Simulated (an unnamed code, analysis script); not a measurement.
# YCo5: energy against the total moment

Wanted: E(M), the field that holds each moment, and the spin susceptibility of YCo5.

Method: PBE, PAW set soft_2, in the unnamed code.

This is a report of a sequence of runs, with most program output left out.

## (1) Set-up

Symmetry: P6/mmm, No. 191, hexagonal system. The conventional cell has a = 4.942 Å, b = 4.942 Å, c = 3.976 Å, α = 90.00°, β = 90.00°, γ = 120.00°. Nearest to Y lie 18 Co at 2.85 to 3.17 Å. Nearest to Co lie 9 Co at 2.45 to 2.85 Å and 3 Y at 2.85 Å. Nearest to Co lie 8 Co at 2.45 to 2.47 Å and 4 Y at 3.17 Å. Farther neighbours are not listed.

Structure file:

```cif
data_structure
_symmetry_space_group_name_H-M 'P6/mmm'
_symmetry_Int_Tables_number 191
_cell_length_a 4.9420
_cell_length_b 4.9420
_cell_length_c 3.9760
_cell_angle_alpha 90.000
_cell_angle_beta 90.000
_cell_angle_gamma 120.000
_cell_volume 84.10
loop_
_atom_site_label
_atom_site_type_symbol
_atom_site_symmetry_multiplicity
_atom_site_Wyckoff_symbol
_atom_site_fract_x
_atom_site_fract_y
_atom_site_fract_z
_atom_site_occupancy
Y1 Y 1 a 0.00000 0.00000 0.00000 1
Co1 Co 2 c 0.33333 0.66667 0.00000 1
Co2 Co 3 g 0.50000 0.00000 0.50000 1
```

The cell of this run holds 6 atoms, 5 of them with a starting moment; values «a cell» refer to the cell of the run in question.

## (2) Two spin channels first

The work starts on two spin channels, which tell the size of the moments.

input.yaml

```yaml
crystal:
  lattice:
    - [4.942, 0.0, 0.0]
    - [-2.471, 4.2798975455, 0.0]
    - [0.0, 0.0, 3.976]
  atoms:
    - { symbol: "Y", position: [0.0, 0.0, 0.0] }
    - { symbol: Co, position: [0.3333333333, 0.6666666667, 0.0], spin: 2.0 }
    - { symbol: Co, position: [0.6666666667, 0.3333333333, 0.0], spin: 2.0 }
    - { symbol: Co, position: [0.5, 0.0, 0.5], spin: 2.0 }
    - { symbol: Co, position: [0.5, 0.5, 0.5], spin: 2.0 }
    - { symbol: Co, position: [0.0, 0.5, 0.5], spin: 2.0 }
magnetization:
  spin_polarized: true
kpoints:
  mp_grid: { grid: [8, 8, 8] }
hamiltonian:
  xc: pbe
scf:
  occupations: { method: fermi_dirac, width: 0.05 }
  max_iter: 120
  convergence: { dr2_threshold: 1.0e-08 }
output:
  write_density: true
  write_potential: true
  elf: true
  volumetric_format: npy
```

On the command line:

```bash
$ dft run input.yaml --threads 1 --pin off --max-ram 2560MiB --backend cpu --events-out ev --progress --plain --runs-dir out
```

The job ended after 72 s (1 thread of Arm Neoverse V1, shared host; peak memory 0.64 GiB).

Spin moment in the atom's sphere by atom:

```
atom  spin moment in the atom's sphere (μB)
  Y1                                  -0.18
 Co2                                   1.58
 Co3                                   1.58
 Co4                                   1.61
 Co5                                   1.61
 Co6                                   1.61
```

Tables count atoms from 1; parts of the log count from 0.

The run ends ferromagnetic on the main sites, with smaller opposed moments on others, with a net moment of 7.25 μB a cell. Only this order was typed.

Spin density in the ab plane at fractional z = 0.000, with atoms of Y and Co within 0.2 Å of it.

Ten even steps from '0' (0.0 e/Å³) to '9' (4.7 e/Å³), each cell a mean:
```
00000000000000
00000000000000
00000100000000
00003510000000
00029810000000
00014100000000
00000000000000
00000000011000
00000000185100
00000000493000
00000000120000
00000000000000
00000000000000
00000000000000
```
Columns run along a (4.9 Å), rows up along b (4.9 Å). Atoms in or near the plane, at fractional coordinates: Y at (0.00, 0.00), Co at (0.33, 0.67), Co at (0.67, 0.33).

Valence density in the ab plane at fractional z = 0.000, with atoms of Y and Co within 0.2 Å of it. It is the smooth field of the valence electrons, not physical close to the nuclei.

Ten steps, logarithmic in the rise over the least value, from '0' (0 e/Å³) to '9' (40 e/Å³), each cell a mean:
```
44200000000244
32000111000234
10013542000122
00147863000000
00269961000000
00368620000000
00244200013210
00111000266410
00000002698510
00000014897300
11100014664100
33310012321002
44310000000024
44310000000134
```
Columns run along a (4.9 Å), rows up along b (4.9 Å). Atoms in or near the plane, at fractional coordinates: Y at (0.00, 0.00), Co at (0.33, 0.67), Co at (0.67, 0.33).

ELF in the ab plane at fractional z = 0.000, with atoms of Y and Co within 0.2 Å of it. It is the smooth field of the valence electrons, not physical close to the nuclei.

Values, 14 rows by 14 columns, each cell a mean:
```
0.69 0.82 0.51 0.15 0.24 0.27 0.24 0.24 0.29 0.22 0.18 0.63 0.83 0.67
0.80 0.54 0.20 0.18 0.20 0.18 0.18 0.17 0.21 0.17 0.21 0.66 0.84 0.83
0.40 0.18 0.18 0.20 0.28 0.44 0.38 0.22 0.19 0.17 0.16 0.45 0.66 0.63
0.15 0.21 0.20 0.30 0.71 0.88 0.61 0.24 0.21 0.20 0.13 0.16 0.21 0.18
0.29 0.23 0.22 0.59 0.96 0.92 0.49 0.19 0.26 0.28 0.20 0.17 0.17 0.22
0.32 0.19 0.25 0.63 0.82 0.54 0.22 0.23 0.32 0.26 0.21 0.19 0.21 0.29
0.31 0.19 0.21 0.33 0.34 0.21 0.22 0.29 0.23 0.19 0.24 0.22 0.17 0.24
0.32 0.22 0.18 0.19 0.19 0.25 0.30 0.22 0.22 0.49 0.61 0.38 0.18 0.24
0.31 0.24 0.20 0.21 0.26 0.32 0.25 0.21 0.54 0.92 0.88 0.44 0.18 0.27
0.17 0.13 0.13 0.13 0.18 0.26 0.19 0.34 0.82 0.96 0.71 0.28 0.20 0.24
0.31 0.45 0.41 0.22 0.13 0.21 0.19 0.33 0.63 0.59 0.30 0.20 0.18 0.15
0.77 0.82 0.75 0.41 0.13 0.20 0.18 0.21 0.25 0.22 0.20 0.18 0.20 0.51
0.75 0.80 0.82 0.45 0.13 0.24 0.22 0.19 0.19 0.23 0.21 0.18 0.54 0.82
0.46 0.75 0.77 0.31 0.17 0.31 0.32 0.31 0.32 0.29 0.15 0.40 0.80 0.69
```
Columns run along a (4.9 Å), rows up along b (4.9 Å). Atoms in or near the plane, at fractional coordinates: Y at (0.00, 0.00), Co at (0.33, 0.67), Co at (0.67, 0.33).

## (3) The same state on a denser mesh

Levels at the Fermi energy are partly filled, so moments and energy differences can hang on the k-mesh, and the state is solved again on a denser one.

input.yaml, the sections that differ from step 2:

```yaml
crystal:
  lattice:
    - [4.942, 0.0, 0.0]
    - [-2.471, 4.2798975455, 0.0]
    - [0.0, 0.0, 3.976]
  atoms:
    - { symbol: "Y", position: [0.0, 0.0, 0.0] }
    - { symbol: Co, position: [0.3333333333, 0.6666666667, 0.0], spin: 1.58 }
    - { symbol: Co, position: [0.6666666667, 0.3333333333, 0.0], spin: 1.58 }
    - { symbol: Co, position: [0.5, 0.0, 0.5], spin: 1.61 }
    - { symbol: Co, position: [0.5, 0.5, 0.5], spin: 1.61 }
    - { symbol: Co, position: [0.0, 0.5, 0.5], spin: 1.61 }
kpoints:
  mp_grid: { grid: [9, 9, 10] }
basis:
  ecutwfc: 420.0
checkpoint:
  read: start
  write: ck
  compress: false
  write_wavefunctions: false
  write_every: 100000
# magnetization, hamiltonian, scf: as in step 2
# output: removed
```

On the command line:

```bash
$ dft run input.yaml --threads 2 --pin off --max-ram 5120MiB --backend cpu --events-out ev --progress --plain --runs-dir out
```

Wall time 36 s (2 threads); peak memory 0.76 GiB.

Spin moment in the atom's sphere by atom:

```
atom  spin moment in the atom's sphere (μB)
  Y1                                  -0.19
 Co2                                   1.57
 Co3                                   1.57
 Co4                                   1.60
 Co5                                   1.60
 Co6                                   1.60
```

The run ends ferromagnetic on the main sites, with smaller opposed moments on others, with a net moment of 7.17 μB a cell, against 7.25 μB on the first mesh.

## (4) Without spin

The state without spin is the zero of E(M).

input.yaml, the sections that differ from step 3:

```yaml
crystal:
  lattice:
    - [4.942, 0.0, 0.0]
    - [-2.471, 4.2798975455, 0.0]
    - [0.0, 0.0, 3.976]
  atoms:
    - { symbol: "Y", position: [0.0, 0.0, 0.0] }
    - { symbol: Co, position: [0.3333333333, 0.6666666667, 0.0] }
    - { symbol: Co, position: [0.6666666667, 0.3333333333, 0.0] }
    - { symbol: Co, position: [0.5, 0.0, 0.5] }
    - { symbol: Co, position: [0.5, 0.5, 0.5] }
    - { symbol: Co, position: [0.0, 0.5, 0.5] }
# kpoints, hamiltonian, scf, basis: as in step 3
# magnetization: removed
# checkpoint: removed
```

On the command line:

```bash
$ dft run input.yaml --threads 1 --pin off --max-ram 2560MiB --backend cpu --events-out ev --progress --plain --runs-dir out
```

Run time: 20 s. Hardware: 1 thread; peak memory 0.51 GiB.

The free collinear run lies 819 meV below it.

## (5) Without spin, levels printed

Changes to input.yaml since step 4:

```diff
@@ -22 +22,3 @@
   ecutwfc: 420.0
+output:
+  eigenvalues: true
```

It took 21 s on 1 thread; peak memory 0.5 GiB.

## (6) Total moment fixed at 1.035 μB

Two Fermi levels, one a spin, hold the total moment exactly, which reaches states that a free run would leave.

input.yaml, the sections that differ from step 5:

```yaml
crystal:
  lattice:
    - [4.942, 0.0, 0.0]
    - [-2.471, 4.2798975455, 0.0]
    - [0.0, 0.0, 3.976]
  atoms:
    - { symbol: "Y", position: [0.0, 0.0, 0.0] }
    - { symbol: Co, position: [0.3333333333, 0.6666666667, 0.0], spin: 0.207 }
    - { symbol: Co, position: [0.6666666667, 0.3333333333, 0.0], spin: 0.207 }
    - { symbol: Co, position: [0.5, 0.0, 0.5], spin: 0.207 }
    - { symbol: Co, position: [0.5, 0.5, 0.5], spin: 0.207 }
    - { symbol: Co, position: [0.0, 0.5, 0.5], spin: 0.207 }
magnetization:
  spin_polarized: true
  initial_magnetization: 1.035
  spin_locking: { lock_magnetization: hard }
# kpoints, hamiltonian, scf, basis: as in step 5
# output: removed
```

Run time: 2.8 min. Hardware: 1 thread; peak memory 1.1 GiB.

The energy is -64.2 meV from the state without spin, and the largest site carries 0.825 μB, while atom no. 4 (Co) stands against the total with -0.18 μB.

## (7) Total moment fixed at 2.07 μB

input.yaml, the sections that differ from step 6:

```yaml
crystal:
  lattice:
    - [4.942, 0.0, 0.0]
    - [-2.471, 4.2798975455, 0.0]
    - [0.0, 0.0, 3.976]
  atoms:
    - { symbol: "Y", position: [0.0, 0.0, 0.0] }
    - { symbol: Co, position: [0.3333333333, 0.6666666667, 0.0], spin: 0.414 }
    - { symbol: Co, position: [0.6666666667, 0.3333333333, 0.0], spin: 0.414 }
    - { symbol: Co, position: [0.5, 0.0, 0.5], spin: 0.414 }
    - { symbol: Co, position: [0.5, 0.5, 0.5], spin: 0.414 }
    - { symbol: Co, position: [0.0, 0.5, 0.5], spin: 0.414 }
magnetization:
  spin_polarized: true
  initial_magnetization: 2.07
  spin_locking: { lock_magnetization: hard }
# kpoints, hamiltonian, scf, basis: as in step 6
```

Run time: 2.7 min. Hardware: 1 thread; peak memory 1.1 GiB.

The energy is -149 meV from the state without spin, and the largest site carries 0.891 μB.

## (8) Total moment fixed at 5.176 μB

input.yaml, the sections that differ from step 7:

```yaml
crystal:
  lattice:
    - [4.942, 0.0, 0.0]
    - [-2.471, 4.2798975455, 0.0]
    - [0.0, 0.0, 3.976]
  atoms:
    - { symbol: "Y", position: [0.0, 0.0, 0.0] }
    - { symbol: Co, position: [0.3333333333, 0.6666666667, 0.0], spin: 1.0352 }
    - { symbol: Co, position: [0.6666666667, 0.3333333333, 0.0], spin: 1.0352 }
    - { symbol: Co, position: [0.5, 0.0, 0.5], spin: 1.0352 }
    - { symbol: Co, position: [0.5, 0.5, 0.5], spin: 1.0352 }
    - { symbol: Co, position: [0.0, 0.5, 0.5], spin: 1.0352 }
magnetization:
  spin_polarized: true
  initial_magnetization: 5.176
  spin_locking: { lock_magnetization: hard }
# kpoints, hamiltonian, scf, basis: as in step 7
```

It took 92 s on 1 thread; peak memory 0.73 GiB.

The energy is -552 meV from the state without spin, and the largest site carries 1.24 μB, while atom no. 1 (Y) stands against the total with -0.17 μB.

## (9) Total moment fixed at 9.317 μB

input.yaml, the sections that differ from step 8:

```yaml
crystal:
  lattice:
    - [4.942, 0.0, 0.0]
    - [-2.471, 4.2798975455, 0.0]
    - [0.0, 0.0, 3.976]
  atoms:
    - { symbol: "Y", position: [0.0, 0.0, 0.0] }
    - { symbol: Co, position: [0.3333333333, 0.6666666667, 0.0], spin: 1.8634 }
    - { symbol: Co, position: [0.6666666667, 0.3333333333, 0.0], spin: 1.8634 }
    - { symbol: Co, position: [0.5, 0.0, 0.5], spin: 1.8634 }
    - { symbol: Co, position: [0.5, 0.5, 0.5], spin: 1.8634 }
    - { symbol: Co, position: [0.0, 0.5, 0.5], spin: 1.8634 }
magnetization:
  spin_polarized: true
  initial_magnetization: 9.317
  spin_locking: { lock_magnetization: hard }
# kpoints, hamiltonian, scf, basis: as in step 8
```

Wall time 89 s (1 thread); peak memory 0.74 GiB.

The energy is -320 meV from the state without spin, and the largest site carries 1.90 μB.

5 more runs differ from these in the same keys alone and are tabled below.

## (10) No field, tight threshold

A field gives a second route to the same curve. A thousand tesla shift each spin by 58 meV, and the threshold is tightened so that small induced moments are resolved.

input.yaml

```yaml
crystal:
  lattice:
    - [4.942, 0.0, 0.0]
    - [-2.471, 4.2798975455, 0.0]
    - [0.0, 0.0, 3.976]
  atoms:
    - { symbol: "Y", position: [0.0, 0.0, 0.0] }
    - { symbol: Co, position: [0.3333333333, 0.6666666667, 0.0], spin: 1.57 }
    - { symbol: Co, position: [0.6666666667, 0.3333333333, 0.0], spin: 1.57 }
    - { symbol: Co, position: [0.5, 0.0, 0.5], spin: 1.6 }
    - { symbol: Co, position: [0.5, 0.5, 0.5], spin: 1.6 }
    - { symbol: Co, position: [0.0, 0.5, 0.5], spin: 1.6 }
magnetization:
  spin_polarized: true
kpoints:
  mp_grid: { grid: [9, 9, 10] }
hamiltonian:
  xc: pbe
scf:
  occupations: { method: fermi_dirac, width: 0.05 }
  max_iter: 120
  convergence: { dr2_threshold: 1.0e-10 }
basis:
  ecutwfc: 420.0
```

It took 1.7 min on 1 thread; peak memory 0.77 GiB.

The net moment is 7.17 μB a cell.

## (11) Field of 1500 T

Changes to input.yaml since step 10:

```diff
@@ -14,2 +14,3 @@
   spin_polarized: true
+  magnetic_field: 1500.0
 kpoints:
```

The job ended after 73 s (1 thread; peak memory 0.73 GiB).

The net moment is 7.64 μB a cell.

2 more runs differ from these in the same keys alone and are tabled below.

## (12) Analysis

Table of energy less the state without spin by total moment:

```
total moment (μB/cell)  energy less the state without spin (meV/cell)
                  0.00                                              0
                  1.03                                          -64.2
                  2.07                                           -149
                  3.11                                           -262
                  4.14                                           -396
                  5.18                                           -552
                  6.21                                           -727
                  7.25                                           -818
                  8.28                                           -686
                  9.32                                           -320
```

The field that holds a moment is half the difference of the two Fermi levels over μB.

Table of field that holds the moment by total moment:

```
total moment (μB/cell)  field that holds the moment (T)
                  1.03                            -1101
                  2.07                            -1677
                  3.11                            -2090
                  4.14                            -2397
                  5.18                            -2788
                  6.21                            -2889
                  7.25                              283
                  8.28                             4479
                  9.32                             7888
```

Site moments:

```
total (μB)  Y no. 1 (μB)  Co no. 2 (μB)  Co no. 3 (μB)  Co no. 4 (μB)  Co no. 5 (μB)  Co no. 6 (μB)
     1.035       -0.0167         0.8247         0.8247        -0.1803        -0.1803        -0.1803
      2.07       -0.0589          0.891          0.891         0.1806         0.1806         0.1806
     3.106       -0.0972         0.9987         0.9987         0.5076         0.5076         0.5076
     4.141       -0.1333          1.112          1.112         0.8277         0.8277         0.8277
     5.176        -0.168          1.242          1.242          1.136          1.136          1.136
     6.211       -0.1974          1.405          1.405          1.414          1.414          1.414
     7.247       -0.1833          1.581          1.581          1.612          1.612          1.612
     8.282       -0.1228          1.742          1.742          1.762          1.762          1.762
     9.317       -0.0482          1.889          1.889          1.902          1.902          1.902
```

Total moment against field:

```
field (T)  total moment (μB/cell)
        0                    7.17
      300                    7.25
      600                    7.34
     1500                    7.64
```

The curve is far from quadratic already at the first moment, so no Stoner or Landau analysis is made.

## (13) Outcome

- state of the free run: ferromagnetic
- net moment of the free run: 7.17 μB
- energy of the free run from the state without spin: -819 meV a cell
- lowest of the fixed moments tried: M = 7.247 μB, -818 meV
- dM/dB between 0 and 300 T: 0.283 μB a cell per 1000 T

At this level the system is magnetic: the free run keeps 1.60 μB on the largest site. No other order was typed. Among the fixed moments, E(M) falls 818 meV below the state without spin and is lowest near 7.247 μB on this grid. The field acts on spins alone. The 13 fixed-moment and field runs took 21 min of wall time, added up. Energies are free energies at a smearing of 0.05 eV, and with partly filled levels differences shift, at times strongly, as the smearing goes to zero.

[Logs and program files are shortened in this print: banners, set-up blocks, solver, clock and traceback lines can be left out without a mark of their own.]

[Logs are printed without paths, hosts, clocks, repeated set-up lines and the standing remarks that a program may print on its own settings, such as how far it seeks lower states.]

[Hosts, paths, dates, database ids (printed as entryN), source tags and the programs' standing remarks are cut or masked in the printed files.]
